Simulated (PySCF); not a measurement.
Gas-phase reaction: C₂F₆ + 4 C₂HF = 2 CH₂CF₂ + 6 CF

Method: PySCF energies plus ideal-gas RRHO corrections (1 bar). † marks an energy on the PBE0/def2-TZVP geometry and frequencies; other levels use their own. MP2 freezes the core. 6-31G* has spherical d functions here. Open shells (unrestricted): CF (multiplicity 2); the rest are closed-shell singlets. Spin-orbit splitting is ignored; it lowers the true energy and changes the entropy of CF. MP2 isn't extrapolated to the basis-set limit.

| level | ΔH°(298 K), kJ |
|---|---|
| HF/6-31G* | ? |
| MP2/def2-TZVPP† | ? |
| PBE/def2-TZVP† | 1697 |
| PBE0/def2-QZVP† | 1671 |
| PBE0/def2-TZVP | 1672 |

### Question
Fill in the missing entries.

### Answer

- HF/6-31G*, ΔH°(298 K), kJ: 1148
- MP2/def2-TZVPP†, ΔH°(298 K), kJ: 1810
